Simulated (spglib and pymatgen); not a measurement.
Simulated powder pattern, Cu Kα1, λ = 1.54056 Å (kinematic, ideal powder, no thermal factors, no anomalous dispersion; the 14 strongest lines at most, above 1 %, up to 2θ = 90°):

| 2θ (°) | I/Imax (%) |
|---|---|
| 9.40 | 15 |
| 13.25 | 19 |
| 14.06 | 68 |
| 27.19 | 21 |
| 28.34 | 66 |
| 28.46 | 31 |
| 30.30 | 100 |
| 32.87 | 71 |
| 35.94 | 21 |
| 43.19 | 25 |
| 47.10 | 60 |
| 47.26 | 20 |
| 55.95 | 25 |
| 57.03 | 15 |

Problem. Which structure gives this pattern?
A. Rb2Mo3O10, C2/c (No. 15), a = 14.1671 Å, b = 8.1530 Å, c = 9.1871 Å, α = γ = 90.00°, β = 98.06°
B. Rb3Mo2Cl9, P6₃/mmc (No. 194), a = b = 7.1677 Å, c = 17.5145 Å, α = β = 90.00°, γ = 120.00°
C. Rb(TeMo)3, P6₃/m (No. 176), a = b = 10.0432 Å, c = 4.6071 Å, α = β = 90.00°, γ = 120.00°
D. Rb3Mo2Br9, P6₃/mmc (No. 194), a = b = 7.7121 Å, c = 18.7997 Å, α = β = 90.00°, γ = 120.00°

Solution. D, Rb3Mo2Br9, P6₃/mmc (No. 194), a = b = 7.7121 Å, c = 18.7997 Å, α = β = 90.00°, γ = 120.00°

Other candidates: Rb2Mo3O10, DFT-relaxed, Materials Project mp-541075; Rb3Mo2Cl9, DFT-relaxed, Materials Project mp-29458; Rb(TeMo)3, DFT-relaxed, Materials Project mp-975237.

Structure: Materials Project mp-29459, relaxed with DFT. (spglib and pymatgen; tolerance 0.01 Å.)
